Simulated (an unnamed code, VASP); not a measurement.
## Cross-check of NaMgI3 between VASP and the unnamed code

Aim: how closely do two programs agree when they are given the same cell, functional and k mesh? The cell is generated by rule, not measured, and may not be a known phase. The cell is taken from a series of runs on this material, whose earlier steps may have relaxed, scaled, displaced or heated it; both programs get it as it stands.

Main program and level: unnamed code; plane waves, with VASP 6.6.1 beside it; r2SCAN.

The structure was built from a prototype and need not be the compound's stable phase.

### 1. Starting point

It takes space group R3m (No. 160, trigonal). Conventional cell: a = 8.219 Å, b = 8.219 Å, c = 10.307 Å, α = 90.00°, β = 90.00°, γ = 120.00°. Na has 3 I at 3.18 Å nearest. Mg has 6 I at 2.89 to 2.98 Å nearest. Nearest to I lie 2 Mg at 2.89 to 2.98 Å and 1 Na at 3.18 Å. Farther neighbours and most contacts between anions are not listed.

### 2. The unnamed code: relaxation of cell and atoms, r2SCAN

The unnamed code runs on its default PAW (the set named soft_2) files.

The relaxed volume is the usual yardstick between codes: in a stiff, nearly cubic crystal its relative difference is about their pressure difference at one cell divided by the bulk modulus.

input.yaml reads:

```yaml
crystal:
  lattice:
    - [4.1096905201, 2.3727309281, 3.4358089861]
    - [-4.1096905201, 2.3727309281, 3.4358089861]
    - [0.0, -4.7454618562, 3.4358089861]
  atoms:
    - { symbol: Na, position: [0.8928491692, 0.8928491692, 0.8928491692] }
    - { symbol: Mg, position: [0.5057529815, 0.5057529815, 0.5057529815] }
    - { symbol: I, position: [0.5190406812, 0.5190406812, 0.0128442474] }
    - { symbol: I, position: [0.0128442474, 0.5190406812, 0.5190406812] }
    - { symbol: I, position: [0.5190406812, 0.0128442474, 0.5190406812] }
kpoints:
  mp_grid: { grid: [6, 6, 6] }
hamiltonian:
  xc: r2scan
scf:
  occupations: { method: fixed }
output:
  forces: true
  stress: true
  eigenvalues: true
relax:
  adjacent_minimum: "off"
  f_tol: 0.001
  max_steps: 60
  cell: { stress_tol: 0.01 }
```

Command:

```sh
$ dft run input.yaml --threads 8 --pin off --max-ram 14336MiB --backend cpu --events-out ev --progress --plain --runs-dir out
```

Numbers of over 12 decimals in the logs are rounded to 6 here.

Output:

```text
Engine: dft, aarch64-unknown-linux-gnu
Pseudopotentials: kind: paw
Pseudopotential: Na, paw, valence charge 9, recommended cutoff 500 eV (meta_gga), Na.paw
Pseudopotential: Mg, paw, valence charge 10, recommended cutoff 500 eV (meta_gga), Mg.paw
Pseudopotential: I, paw, valence charge 17, recommended cutoff 500 eV (meta_gga), I.paw
Functional definition: r2SCAN
  parameter k0 = 0.174
  parameter k1 = 0.065
  parameter a1 = 4.9479
  exchange = r2scan_x(k0 = k0, k1 = k1, a1 = a1)
  correlation = r2scan_c
Crystal: 5 atoms, lattice volume = 201.019 Å³
Basis set: ecut = 500 eV, 5071 PW (Γ), exchange–correlation on 180×180×180 points (64 copies of the dense FFT grid, shifted against one another)
Bands: 42, of which v1, the nominal top of the filled ones, is band 35 counted from 1 (34 counted from 0)
Symmetry: 6 space group operations
Space group: R3m (ITA 160), of the structure as read, at distance tolerance 5.9e-5 Å
k-points: 32 of 216 (time reversal used)
Non-local potential: Na, projectors of the file, l = 0: 3, l = 1: 2, l = 2: 1
Non-local potential: Mg, projectors of the file, l = 0: 3, l = 1: 2, l = 2: 1
Non-local potential: I, projectors of the file, l = 0: 2, l = 1: 2, l = 2: 2, l = 3: 2
PAW form: soft (Blöchl's): semilocal exchange-correlation on the pseudo side does not see the compensation charge
PAW frozen core: Na, regenerated for the run's functional (the file was generated under x = pbe(κ = 0.804, μ = 0.219515), c = pbe(β = 0.066725))
PAW frozen core: Mg, regenerated for the run's functional (the file was generated under x = pbe(κ = 0.804, μ = 0.219515), c = pbe(β = 0.066725))
PAW frozen core: I, regenerated for the run's functional (the file was generated under x = pbe(κ = 0.804, μ = 0.219515), c = pbe(β = 0.066725))
PAW one-centre angular grid: Na, 302 points (default); XC on 339 of its mesh's 2595 points in the sphere
PAW one-centre angular grid: Mg, 302 points (default); XC on 224 Gauss nodes
PAW one-centre angular grid: I, 590 points (default); XC on 160 Gauss nodes
Initial density: superposition of atomic densities (neutral atoms: chi_scale 0, normalization atom), corrected by the library's trained network
Initial wavefunctions: pseudopotential atomic-orbital guess
Functional: x = r2scan, c = r2scan; τ floored in thin density (d = 2e-4 eV/Å³)
SCF iter   1: F=—  HF=-26004.805716 eV  |F-HF|=—  |Δ(HF+E_count)|=         —  Δρ=4.35e-3  dr2=2.84e-2  dr2_τ=2.33e-3  ethr=1.77e-3  ⟨swp⟩=5.9  Hψ=4589  notcnv=0  defer=151
preconditioner: auto → Resta (q_TF=auto, 2.288 Å⁻¹)  ε∞=2.6  [insulator: Δε(μ)=1.755 eV  Ē_g=10.201 eV  n_scr=32 (ndim 8)  ℏωp=12.8 eV  f_vac=0.236  ε∞_Penn≈2.6]
SCF iter   2: F=—  HF=-26004.835033 eV  |F-HF|=—  |Δ(HF+E_count)|=   2.93e-2  Δρ=1.67e-3  dr2=6.87e-3  dr2_τ=3.00e-4  ethr=4.06e-5  ⟨swp⟩=3.0  Hψ=2862  notcnv=0  defer=160
SCF iter   3: F=—  HF=-26004.834897 eV  |F-HF|=—  |Δ(HF+E_count)|=   1.36e-4  Δρ=4.49e-4  dr2=8.38e-4  dr2_τ=1.35e-5  ethr=9.81e-6  ⟨swp⟩=3.0  Hψ=2506  notcnv=0  defer=160
SCF iter   4: F=—  HF=-26004.834966 eV  |F-HF|=—  |Δ(HF+E_count)|=   6.89e-5  Δρ=9.04e-5  dr2=2.05e-5  dr2_τ=3.33e-7  ethr=1.20e-6  ⟨swp⟩=2.1  Hψ=1690  notcnv=0  defer=160
SCF iter   5: F=—  HF=-26004.834951 eV  |F-HF|=—  |Δ(HF+E_count)|=   1.52e-5  Δρ=2.72e-5  dr2=3.33e-6  dr2_τ=4.82e-8  ethr=2.92e-8  ⟨swp⟩=2.0  Hψ=2430  notcnv=0  defer=160
SCF iter   6: F=—  HF=-26004.834955 eV  |F-HF|=—  |Δ(HF+E_count)|=   4.81e-6  Δρ=8.18e-6  dr2=2.57e-7  dr2_τ=2.96e-9  ethr=4.75e-9  ⟨swp⟩=2.0  Hψ=1857  notcnv=0  defer=160
SCF iter   7: F=-26004.834956 eV  HF=-26004.834956 eV  |F-HF|=4.38e-8  |Δ(HF+E_count)|=   5.65e-7  Δρ=2.16e-6  dr2=1.58e-8  dr2_τ=2.23e-10  ethr=1.43e-10  ⟨swp⟩=16.9  Hψ=8380  notcnv=0
SCF 1 converged in 7 iterations: F = -26004.834956 eV  dr2 = 1.58e-8
  greatest PAW one-centre occupation: 1.000 electrons in one spin orbital (limit 2), on the Na atom at site 0 (counted from 0), in its partial waves of l = 0
relax step   1: F+E_penalty+E_count = -26004.83495602 eV  Δ(F+E_penalty+E_count) = +0.000e0 eV  max|allowed force component| = 1.885e-3 eV/Å  Δτ_max = 0.0000 Å  P = +0.004 GPa  Ω = 201.019 Å³  (7 SCF iters, dr2 threshold 1.00e-7 eV, accepted)
[...]
relax step   3: F+E_penalty+E_count = -26004.83495653 eV  Δ(F+E_penalty+E_count) = +1.831e-8 eV  max|allowed force component| = 1.036e-3 eV/Å  Δτ_max = 0.0002 Å  P = +0.000 GPa  Ω = 201.056 Å³  energy of the carried Pulay correction = -4.018e-6 eV  (5 SCF iters, dr2 threshold 1.28e-10 eV, accepted)
[...]
relax step   4: F+E_penalty+E_count = -26004.83495669 eV  Δ(F+E_penalty+E_count) = -1.594e-7 eV  max|allowed force component| = 5.293e-4 eV/Å  Δτ_max = 0.0003 Å  P = -0.000 GPa  Ω = 201.057 Å³  energy of the carried Pulay correction = -4.187e-6 eV  (5 SCF iters, dr2 threshold 6.71e-11 eV, accepted)
[...]
relax step   5: F+E_penalty+E_count = -26004.83496066 eV  Δ(F+E_penalty+E_count) = -3.974e-6 eV  max|allowed force component| = 5.273e-4 eV/Å  Δτ_max = 0.0000 Å  P = -0.000 GPa  Ω = 201.057 Å³  stress off target by 3.21e-4 GPa  SCF on the basis re-selected at this cell (its energy is not comparable with the rows above)  (5 SCF iters)
basis re-selected at this cell: Δ(F+E_penalty+E_count) = -3.974e-6 eV, ΔP = +0.000 GPa vs the last step (what re-selecting the basis moved, of the pressure what is left beyond the Pulay correction that the steps carried, after the strain that the cell walked since its last selection, with what the two solves' SCF thresholds leave and, on support functions, any second-order correction that the steps lacked; it is no m [...]
SCF converged after 5 iterations
Free energy (F): -26004.834961 eV
Harris-Foulkes:  -26004.834961 eV  (|F-HF|=0.00e0)
Internal energy: -26004.834961 eV  (E = F + TS)
E sigma→0 (E₀):  -26004.834961 eV
Fermi energy:    2.902988 eV
--- Per-component energies (eV) ---
  E_band       = -1913.774593
  E_kinetic    = 762.264560
  E_local      = -10224.175223  (includes V_loc(G=0)·N_el)
  E_nonlocal   = -58.757721
  E_hartree    = 4736.517169
  E_xc         = -426.264478
  E_vxc        = -513.477241  (∫ρ·V_xc dr)
  E_paw        = -15083.443671  (= ΣΔE_a)
  E_vpaw       = -1385.107301  (= ΣTr[D̂ρ^β])
  E_aug_tail   = -0.000089  (compensation charges beyond the density's cutoff)
  E_vtau       = 32.444049  (kinetic-family band-sum trace: ∫τ·v_τ [+ j·A + Jᵃ·Aᵃ] dr)
  E_ewald      = -5711.142192
  E_core_change = 0.166684  (= ΣΔE_core)
  E_smearing   = -0.000000  (= −TS)
  E_closure    = -0.000000  (closes the sum)
  Σ components = -26004.834961   (vs F -26004.834961, Δ=0.00e0)
--- Forces (eV/Å), atoms counted from 1 ---
  atom   1  Na    -0.00000000    -0.00000000    -0.00009184
  atom   2  Mg     0.00000000     0.00000000     0.00051439
  atom   3  I     -0.00000000     0.00017151    -0.00016238
  atom   4  I     -0.00014853    -0.00008576    -0.00016238
  atom   5  I      0.00014853    -0.00008576    -0.00016238
  max |Σ_I F_I| component: 6.46e-5 eV/Å
--- Stress (GPa, compression-positive) ---
       -0.000103       0.000000      -0.000000
        0.000000      -0.000103       0.000000
       -0.000000       0.000000      -0.000321
  P = ⅓ Tr σ = -0.0002 GPa (-0.002 kbar)
--- Band table (eV; the first three rows and the last of 32) ---
  k-point 0: bands = [... 31 lower, 2.1378, 2.1705, 2.3497, 2.3497, 4.6605, 6.4813, 8.7024, 8.9203, ... 3 higher]
  k-point 1: bands = [... 31 lower, 1.9488, 2.0573, 2.2017, 2.2925, 5.0771, 6.7843, 8.8786, 9.0119, ... 3 higher]
  k-point 2: bands = [... 31 lower, 1.7210, 1.8503, 2.1389, 2.2528, 5.9969, 7.4646, 8.7231, 9.1033, ... 3 higher]
  k-point 31: bands = [... 31 lower, 1.7806, 2.7646, 2.7646, 2.9030, 6.7602, 7.8485, 7.9322, 7.9322, ... 3 higher]
--- Relaxed structure (4 steps of the walk, 4 accepted, 1 SCFs on fresh bases) ---
  F+E_penalty+E_count = -26004.83496066 eV   max|allowed force component| = 5.273e-4 eV/Å   (the final SCF, on the basis selected at the relaxed cell)
  cell:  # Å, volume = 201.0571 Å³
    - [4.109266, 2.372486, 3.437164]
    - [-4.109266, 2.372486, 3.437164]
    - [0, -4.744971, 3.437164]
  atoms:
    - { symbol: Na, position: [0.892741, 0.892741, 0.892741] }
    - { symbol: Mg, position: [0.505878, 0.505878, 0.505878] }
    - { symbol: I, position: [0.518983, 0.518983, 0.012943] }
    - { symbol: I, position: [0.012943, 0.518983, 0.518983] }
    - { symbol: I, position: [0.518983, 0.012943, 0.518983] }
```

It took 36 s on 8 threads of Arm Neoverse V2, shared host; peak memory 1.2 GiB.

Reading the cycles: dr2 is the Hartree energy of the density residual (eV), the measure of convergence; HF is the Harris–Foulkes estimate of the energy, which meets the free energy F at convergence.

(Continued in part 2 of 2.)

[Lines on the potential files, build, host, timing and source positions are cut from VASP's logs without a mark.]

[Logs are printed without paths, hosts, clocks, repeated set-up lines and the standing remarks that a program may print on its own settings, such as how far it seeks lower states.]

[Hosts, paths, dates, database ids (printed as entryN), source tags and the programs' standing remarks are cut or masked in the printed files.]

[VASP runs that did not converge can be left out without a line of their own.]
